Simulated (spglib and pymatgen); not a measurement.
LiCu$_{3}$ structure problem

Input:

```yaml
crystal:
  lattice:
    - [-1.78954, 1.78954, 3.61464]
    - [1.78954, -1.78954, 3.61464]
    - [1.78954, 1.78954, -3.61464]
  atoms:
    - { symbol: Li, position: [0.00000, 0.00000, 0.00000] }
    - { symbol: Cu, position: [0.75000, 0.25000, 0.50000] }
    - { symbol: Cu, position: [0.25000, 0.75000, 0.50000] }
    - { symbol: Cu, position: [0.50000, 0.50000, 0.00000] }
```

Q: What is the symmetry of this crystal? Give space group, standard cell and sites.

A: Tetragonal, point group 4/mmm, Pearson symbol tI8; the primitive cell holds 4 atoms. Sites, in one of the equivalent choices of origin:

Space group I4/mmm (No. 139); a = b = 3.5791 Å, c = 7.2293 Å, α = β = γ = 90.00°

```
atom  site  symmetry       x       y       z
----  ----  --------  ------  ------  ------
Li      2a     4/mmm  0.0000  0.0000  0.0000
Cu      4d      -4m2  0.0000  0.5000  0.2500
Cu      2b     4/mmm  0.0000  0.0000  0.5000
```

Structure: Materials Project mp-862658, relaxed with DFT. Analysis: spglib and pymatgen, 0.01 Å.
